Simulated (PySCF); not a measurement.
GeH8N2Si. Atoms are numbered in the order given.

```xyz
12

Si     1.6646     0.2580    -0.3501
N      2.8068     0.4527     0.9304
N      0.2330    -0.4960     0.2716
Ge    -1.5280    -0.1352    -0.1180
H      2.4227    -0.5310    -1.3742
H      1.1497     1.5013    -1.0130
H      2.6044     1.0389     1.7343
H      3.8018     0.4312     0.7323
H      0.3796    -1.3410     0.8223
H     -2.3616    -0.3966     1.1486
H     -2.0721    -1.0231    -1.2560
H     -1.6113     1.3385    -0.5319
```
Charge 0, spin multiplicity 1.

Geometry: r2SCAN-D4/def2-SVP. This is a generated structure with no PubChem entry under its InChIKey; it may be hypothetical. The values are those of a single conformer.

All values below come from HF/def2-TZVP in PySCF.

Atomic charges (e):

```tsv
atom	Mulliken	Löwdin	IAO	meta-Löwdin
Si1	0.69	0.13	1.21	1.02
N2	-0.75	-0.30	-0.91	-0.78
N3	-0.78	-0.33	-1.00	-0.87
Ge4	0.38	0.42	0.85	0.70
H5	-0.09	-0.07	-0.22	-0.19
H6	-0.09	-0.07	-0.23	-0.19
H7	0.25	0.15	0.26	0.23
H8	0.25	0.15	0.27	0.23
H9	0.24	0.17	0.26	0.23
H10	-0.04	-0.09	-0.16	-0.13
H11	-0.04	-0.09	-0.17	-0.14
H12	-0.02	-0.08	-0.15	-0.12
```
